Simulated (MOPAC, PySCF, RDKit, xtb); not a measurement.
Pair of molecules: H2O (SMILES O) (first 3 atoms) with C3H8O (SMILES CC(C)O); geometry from B3LYP-D3(BJ)/def2-TZVP, rigid monomers moved along the line of their centres of mass till H3···O7 is 1.72 Å.
(charge 0, multiplicity 1):
```xyz
15

O     -0.5100    -0.2500     0.8198
H     -0.8964     0.4894     0.3410
H     -0.8404    -0.1695     1.7318
C      0.9946    -1.1939     3.7365
C      0.0864    -0.0216     4.0748
C      0.6570     1.3114     3.6308
O     -1.1926    -0.1581     3.4166
H      1.9570    -1.0906     4.2416
H      1.1669    -1.2408     2.6601
H      0.5515    -2.1399     4.0586
H     -0.0906     0.0049     5.1568
H     -0.0350     2.1206     3.8660
H      0.8363     1.3041     2.5544
H      1.6026     1.5053     4.1389
H     -1.5812    -1.0029     3.6706
```

Counterpoise-corrected where a basis set is named; no monomer relaxation. Rows marked so take none.

Rows in 3-21G carry no dispersion term and start afresh at each structure. The state reached by AM1 isn't checked.

Programs: MOPAC for AM1 (differences of heats of formation); PySCF for 3-21G rows; RDKit for the force fields; xtb for the GFN methods. Values without a source in brackets are computed.

Problem. One of these levels gives -4.70 kcal/mol for the interaction energy. Name it.
A) GFN-FF
B) MMFF94
C) AM1
D) B3LYP/3-21G (no counterpoise)

Solution. B, MMFF94. The others give -5.77 (GFN-FF), 0.44 (AM1), -16.81 (B3LYP/3-21G (no counterpoise))
